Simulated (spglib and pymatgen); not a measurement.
# LuSnRh structure problem

```yaml
crystal:
  lattice:
    - [7.51550, 0.00000, 0.00000]
    - [-3.75775, 6.50861, 0.00000]
    - [0.00000, 0.00000, 3.68253]
  atoms:
    - { symbol: Lu, position: [0.40200, 0.40200, 0.50000] }
    - { symbol: Lu, position: [0.00000, 0.59800, 0.50000] }
    - { symbol: Lu, position: [0.59800, 0.00000, 0.50000] }
    - { symbol: Sn, position: [0.73313, 0.73313, 0.00000] }
    - { symbol: Sn, position: [0.00000, 0.26687, 0.00000] }
    - { symbol: Sn, position: [0.26687, 0.00000, 0.00000] }
    - { symbol: Rh, position: [0.66667, 0.33333, 0.00000] }
    - { symbol: Rh, position: [0.33333, 0.66667, 0.00000] }
    - { symbol: Rh, position: [0.00000, 0.00000, 0.50000] }
```

Task: Compute the reciprocal basis b1, b2, b3 (a_i·b_j = 2π δ_ij).

Result: rows in 1/Å:
```
0.8360  0.4827  0.0000
0.0000  0.9654  0.0000
0.0000  0.0000  1.7062
```

Zone volume 1.377 Å⁻³.

Task: How many irreducible k-points remain of a Γ-centred 12×12×12 mesh, with time reversal?

Result: 133 of 1728.

The structure is the DFT-relaxed one (GGA, GGA+U or r2SCAN) of Materials Project entry mp-1079148. Analysis: spglib and pymatgen, 0.01 Å.
